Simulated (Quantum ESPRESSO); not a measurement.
# Sensitivity of a calculation on Ga3Si (Fm-3m, 4 atoms in the cell) to its settings

```
CELL_PARAMETERS angstrom
     -3.30923     0.00000     3.30923
      0.00000     3.30923     3.30923
     -3.30923     3.30923     0.00000
ATOMIC_POSITIONS crystal
  Ga 0.25000 0.25000 0.25000
  Ga 0.75000 0.75000 0.75000
  Ga 0.50000 0.50000 0.50000
  Si 0.00000 0.00000 0.00000
```

Base run A: LDA (PZ), GBRV 1.5 ultrasoft (LDA) pseudopotentials run with Quantum ESPRESSO, self-consistent single point.

Its settings: ecutwfc = 50 Ry; ecutrho = 250 Ry; occupations = smearing; smearing = cold; degauss = 0.0147 Ry; potentials = {Ga: ga_lda_v1.4.uspp.F.UPF, Si: si_lda_v1.uspp.F.UPF}; K_POINTS = automatic 7 7 7 0 0 0; conv_thr = 1e-10 Ry.

The starting cell comes from a database of computed structures (which also holds hypothetical and non-ambient phases and stackings), without a prior relaxation at this level. In the base run, with a pressure of about -6 GPa the cell is away from its equilibrium volume at this level.

ΔF is the free energy per atom less that of run A. A dash stands where there is no value to compare (another energy zero or no entropy term, no result, no spin, no clean gap, or a mesh too coarse for one). Total energies depend on the potentials, the functional and any Hubbard or dispersion term, so they are compared only between runs that share all of them.

Run A gave: pressure (GPa) -5.55; k-points 20; valence electrons 61.

Runs:
- B: lattice scaled by 1.015
- C: nbnd: default → 33
- D: ecutrho: 250 Ry → 600 Ry
- E: degauss: 0.0147 Ry → 0.000146997 Ry
- F: nosym: default → true
- G: K_POINTS: automatic 7 7 7 0 0 0 → automatic 4 4 4 1 1 1
- H: degauss: 0.0147 Ry → 0.0073499 Ry; K_POINTS: automatic 7 7 7 0 0 0 → automatic 5 5 5 0 0 0
- I: nosym: default → true; noinv: default → true
- J: ecutwfc: 50 Ry → 85 Ry; ecutrho: 250 Ry → 680 Ry; pseudopotentials: {Ga: ga_lda_v1.4.uspp.F.UPF, Si: si_lda_v1.uspp.F.UPF} → {Ga: Ga.pbe-dn-kjpaw_psl.1.0.0.UPF, Si: Si.pbe-n-rrkjus_psl.1.0.0.UPF}; input_dft: default → vdw-df2-b86r [rev-vdW-DF2]
- K: mixing_ndim: default → 2

Task: What does run B change against A?

Result: The free energy rises by 32.1 meV/atom and the pressure goes from -5.55 to -7.30 GPa.

| run | ΔF (meV/atom) | pressure (GPa) | k-points | valence electrons |
|---|---|---|---|---|
| A | 0.00 | -5.55 | 20 | 61 |
| B | 32.1 | -7.30 | 20 | 61 |
| C | 0.00 | -5.55 | 20 | 61 |
| D | 0.02 | -5.55 | 20 | 61 |
| E | 2.7 | -5.40 | 20 | 61 |
| F | 0.00 | -5.55 | 172 | 61 |
| G | -9.0 | -5.09 | 10 | 61 |
| H | -26.9 | -3.38 | 10 | 61 |
| I | 0.00 | -5.55 | 343 | 61 |
| J | – | 0.24 | 20 | 43 |
| K | 0.00 | -5.56 | 20 | 61 |
